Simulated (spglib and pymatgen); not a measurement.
Space group Fm-3m (No. 225); a = b = c = 5.0399 Å, α = β = γ = 90.00°

```tsv
atom	site	symmetry	x	y	z
Tb	4a	m-3m	0.0000	0.0000	0.0000
```

Task: Do the factor-group analysis of the Γ-point phonons.

Result: Point group m-3m, 1 atom in the primitive cell, 3 modes. Γ = T1u. Acoustic: T1u. IR active: none. Raman active: none. Silent: none. (Labels as in phonopy's character tables, standard setting.)

The structure is the DFT-relaxed one (GGA, GGA+U or r2SCAN) of Materials Project entry mp-7163. (spglib and pymatgen; tolerance 0.01 Å.)
